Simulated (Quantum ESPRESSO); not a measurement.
Field gradients of NaPH6 from PBE PAW (JTH datasets; density from pw.x of a modified build of Quantum ESPRESSO, gradients reconstructed from it by a script). The input of pw.x:

```
&CONTROL
  calculation = 'scf'
  prefix = 'x'
  pseudo_dir = './pseudo'
  outdir = './out'
  tprnfor = .true.
/
&SYSTEM
  ibrav = 0
  nat = 8
  ntyp = 3
  ecutwfc = 60
  ecutrho = 240
  occupations = 'fixed'
  nbnd = 14
/
&ELECTRONS
  conv_thr = 1e-11
/
ATOMIC_SPECIES
Na 22.990 Na.GGA_PBE-JTH.UPF
H 1.008 H.GGA_PBE-JTH.UPF
P 30.974 P.GGA_PBE-JTH.UPF
CELL_PARAMETERS angstrom
    0.000000000000     3.734539800000     3.678800400000
    3.734539800000     0.000000000000     3.678800400000
    3.734539800000     3.734539800000     0.000000000000
ATOMIC_POSITIONS crystal
Na     0.500000000000     0.500000000000     0.500000000000
H      0.800230143900     0.199769856100     0.800230143900
H      0.199769856100     0.800230143900     0.199769856100
H      0.800230143900     0.199769856100     0.199769856100
H      0.199769856100     0.800230143900     0.800230143900
H      0.797554121700     0.797554121700     0.202445878300
H      0.202445878300     0.202445878300     0.797554121700
P     -0.000000000000    -0.000000000000    -0.000000000000
K_POINTS automatic
5 5 5 0 0 0
```
The cell was made here from a computed Materials Project entry: strained by -1 % along the cube axis and by +0.5 % across it, atoms relaxed (PBE without dispersion, pw.x of Quantum ESPRESSO, symmetry kept). The parent is NaPH6 in Fm-3m; whether this form has been observed was not checked. Stability against distortions was not tested.

Vzz is the sum of three terms, each taken along its main axis: the smooth valence density, the ions (nucleus and frozen core) with the augmentation charges of all other spheres, and the all-electron minus smooth density in the atom's own sphere. The split hangs on the datasets.  Cores are frozen. Against all-electron runs on small test molecules, this scheme's |Vzz| missed by −3 to +1 % on H.

```tsv
site	smooth valence density	ions and other spheres	own sphere	Vzz (a.u.)
H1 (atoms 2, 3, 4, 5)	-0.466	0.608	[?]	[?]
H2 (atoms 6, 7)	-0.475	0.621	[?]	[?]
```

Task: Some entries are withheld; supply them.

Result: 
- H1 (atoms 2, 3, 4, 5), own sphere: -0.001
- H1 (atoms 2, 3, 4, 5), Vzz (a.u.): 0.141
- H2 (atoms 6, 7), own sphere: -0.001
- H2 (atoms 6, 7), Vzz (a.u.): 0.145
